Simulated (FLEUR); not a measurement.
```
1 ML Cr on W(001), 3 substrate layers: which magnetic order is lowest
1.0
     3.16469    0.00000    0.00000
     0.00000    3.16469    0.00000
     0.00000    0.00000   18.69386
W Cr
3 1
Direct
  0.00000 0.00000 0.37445
  0.50000 0.50000 0.45910
  0.00000 0.00000 0.54375
  0.50000 0.50000 0.61667
# method: PBE; all-electron FLAPW film, Dirac cores, scalar-relativistic bands (and 1 further level or step)
# program: FLEUR MaX-R8.1
# settings of one run: kmax 3.6 1/bohr, gmax 10.8 1/bohr, muffin tin radii W: 2.35, Cr: 2.35 bohr, lmax W: [8, 6], Cr: [8, 6], hist occupations, smearing width 0.05 eV, mixer Anderson, mixing 0.03, max iterations 140, stop 2.00e-5 me/bohr³, film mode on, collinear spin, 12×12×1 k-mesh, mesh matched on, starting moments 0 0 0 3.5 μB
# cost: 4 runs, 44 min in all on 4 MPI ranks of Arm Neoverse V1, shared host (the runs of this entry)
# notes: The run is spin-polarised, with a total moment of 1.84 μB a cell. Known weakness: core electrons leave spheres. Only 3 starts were tried; other patterns of signs, canted and longer-period orders were not. A substrate of 3 unrelaxed layers is a model; thickness and relaxation can move these numbers.
# lowest state found: ferromagnetic (initial ferro +)
# largest site spin moment: 2.41 μB
# next finished state: antiferromagnetic, 246 meV a seeded atom higher
# energy gained by spin polarisation: 302 meV a seeded atom
# orbital moment on the atom of largest spin, along its spin (spin–orbit run): -0.0221 μB
```

[Logs and program files are shortened in this print: banners, set-up blocks, solver, clock and traceback lines can be left out without a mark of their own.]

[Logs are printed without paths, hosts, clocks, repeated set-up lines and the standing remarks that a program may print on its own settings, such as how far it seeks lower states.]

[Hosts, paths, dates, database ids (printed as entryN), source tags and the programs' standing remarks are cut or masked in the printed files.]

[Where a cell is said to come from a database of computed structures, the database is the Materials Project.]
